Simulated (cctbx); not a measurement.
**MgNi4S5 across an absorption edge**

Space group C2/m (no. 12), a = 12.3630 Å, b = 3.7510 Å, c = 9.1250 Å, α = 90.00°, β = 118.94°, γ = 90.00°.

| atom | mult. | x | y | z | Ueq (Å²) |
| --- | --- | --- | --- | --- | --- |
| Ni1 | 4 | 0.8971 | 1/2 | 0.5949 | 0.0108 |
| Ni2 | 4 | 0.8052 | 0 | 0.2043 | 0.0125 |
| S1 | 4 | 0.9010 | 1/2 | 0.0934 | 0.0129 |
| S2 | 4 | 0.2995 | 1/2 | 0.6996 | 0.0121 |
| S3 | 2 | 0 | 0 | 1/2 | 0.0145 |
| Mg1 | 2 | 0 | 0 | 0 | 0.0145 |

The model was made for the exercise: a known structure type with other elements put in, its volume estimated, not relaxed; displacement parameters are assumed.

Calculated with cctbx: free-atom f′ and f″ from the Sasaki tables, no fine structure; amplitudes in electrons.

```
E (eV)  F 4 0 1  F 3 1 1  F 1 1 0  F 2 0 2
  7733     19.4     18.7     20.8    286.6
  8083     17.9     17.1     19.3    280.1
  8213     16.6     15.8     18.0    274.4
  8273     15.3     14.4     16.8    269.0
  8303     13.9     13.0     15.5    263.4
  8318     12.6     11.6     14.1    257.7
  8325     11.4     10.4     12.9    252.7
  8329     10.1      9.0     11.7    247.2
  8337     12.0     11.2     13.2    248.2
  8341     13.2     12.4     14.5    254.4
  8348     14.3     13.6     15.6    259.9
  8363     15.6     14.9     16.9    265.9
  8393     16.9     16.2     18.2    271.9
  8483     18.6     18.0     19.9    279.7
  8733     20.5     19.9     21.8    288.0
```

**Question.** Which edge is crossed, and why do the reflections move as they do?

The K edge of Ni. The edge is at 8333 eV. f′ of Ni falls from -3.9 e at 8213 eV to -7.5 e at 4 eV below it, and f″ steps from 0.48 to 3.91 e across it. Over that approach |F| changes by -39 % (4 0 1), -43 % (3 1 1), -35 % (1 1 0) and -10 % (2 0 2): a reflection falls where Ni scatters in phase with the total and rises where it scatters against it; it hardly moves where the Ni term is small or cancels by symmetry. Above the edge the larger f″ enters the imaginary part, where it can add to or cancel the other atoms' f″. The structure is centrosymmetric, so Friedel mates stay equal.

Run time: 0.33 s on 1 thread of Arm Neoverse N1, shared host (cctbx, resonant scattering, MgNi4S5).

[Logs are printed without paths, hosts, clocks, repeated set-up lines and the standing remarks that a program may print on its own settings, such as how far it seeks lower states.]
